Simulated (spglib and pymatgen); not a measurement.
# Ba(NiAs)₂ structure problem

Ba(NiAs)$_{2}$: tetragonal, a = 4.1040 Å, b = 4.1040 Å, c = 11.9690 Å, α = 90.00°, β = 90.00°, γ = 90.00°.

Question: Compute d for (2 -2 3) and (0 1 -1) and their interplanar angle.

Answer: d(2 -2 3) = 1.364 Å, d(0 1 -1) = 3.882 Å, angle between normals 137.7°; both lie in the zone [-1 2 2].

Question: Compute d for (102) and (3 -1 -1) and their interplanar angle.

Answer: d(102) = 3.385 Å, d(3 -1 -1) = 1.290 Å, angle between normals 44.2°; both lie in the zone [2 7 -1].

Question: Give the spacings of the planes (-1 0 1) and (011) and the angle between them.

Answer: d(-1 0 1) = 3.882 Å, d(011) = 3.882 Å, angle between normals 84.0°; both lie in the zone [-1 1 -1].

The structure is the DFT-relaxed one (GGA, GGA+U or r2SCAN) of Materials Project entry mp-568280. Worked out with spglib and pymatgen to 0.01 Å.
